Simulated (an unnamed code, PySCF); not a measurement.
Reaction (SMILES): C[SiH2]N[SiH](C)C + 5 [H][H] (H2) -> 3 C (CH4) + N (NH3) + 2 [SiH4] (SiH4)
Geometries: B3LYP-D3(BJ)/def2-TZVP minima from the unnamed code, one conformer each, not searched for the lowest.

Wanted: energy of full hydrogenation (enthalpy at 298 K, with B3LYP-D3(BJ) rigid-rotor harmonic-oscillator terms from PySCF), in eV. Correlated levels leave the core frozen unless marked. No spin-orbit coupling. No relativistic terms. CBS marks a two-point X^-3 extrapolation of the correlation energy; Hartree-Fock from the larger set. [CCSD(T)-MP2]/basis is that difference in the basis named.

Level to compare with: RI-MP2/CBS(aug-cc-pV(T+d)Z,aug-cc-pV(Q+d)Z)+[CCSD(T)-MP2]/aug-cc-pV(T+d)Z (unnamed code), 0.57 eV. It is a level with limits of its own, and the differences hold the functionals' basis error too.

Problem. Rank these functionals by how close they come to RI-MP2/CBS(aug-cc-pV(T+d)Z,aug-cc-pV(Q+d)Z)+[CCSD(T)-MP2]/aug-cc-pV(T+d)Z, closest first: CAM-B3LYP/def2-TZVPD (unnamed code); SVWN5/def2-TZVPD (unnamed code); B97M-V/def2-TZVPD (unnamed code).

Solution. SVWN5/def2-TZVPD (LDA, 0.55 eV, difference -0.02), B97M-V/def2-TZVPD (meta-GGA with VV10, 0.30 eV, difference -0.27), CAM-B3LYP/def2-TZVPD (range-separated hybrid, 0.03 eV, difference -0.54)
